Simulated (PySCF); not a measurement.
Gas-phase reaction: SnH3Cl + 2 Cl ⇌ SnHCl + 2 HCl

Computed with PySCF (xtb for GFN2) and rigid-rotor harmonic-oscillator thermochemistry at 1 bar. † marks an energy on the PBE0/def2-TZVP geometry and frequencies; other levels use their own. CCSD(T) freezes the core. Open shells (unrestricted): Cl (multiplicity 2); the rest are closed-shell singlets. GFN2 has no spin-polarisation term. Spin-orbit splitting is ignored; it lowers the true energy and changes the entropy of Cl. B3LYP is the form with VWN-RPA correlation. Sn: scalar-relativistic def2 core potential, no spin-orbit coupling. SnH3Cl, SnHCl: computed as isolated molecules; such fragments, hydroxides, amides, oligomers or adducts are transient or little studied in the gas. CCSD(T) isn't extrapolated to the basis-set limit.

| level | ΔH°(298 K), kJ |
|---|---|
| B3LYP/def2-TZVP† | ? |
| CCSD(T)/def2-SVP† | -340 |
| GFN2-xTB | -488 |
| M06-2X/def2-TZVP† | -391 |
| PBE/def2-SVP | ? |
| PBE0/def2-QZVP† | -397 |
| PBE0/def2-TZVP | ? |
| LDA/def2-TZVP† | -461 |
| ωB97M-V/def2-TZVP† | ? |
| ωB97X-V/def2-TZVP† | -376 |

Q: What belongs in the gaps?

A: 
- B3LYP/def2-TZVP†, ΔH°(298 K), kJ: -393
- PBE/def2-SVP, ΔH°(298 K), kJ: -408
- PBE0/def2-TZVP, ΔH°(298 K), kJ: -391
- ωB97M-V/def2-TZVP†, ΔH°(298 K), kJ: -392
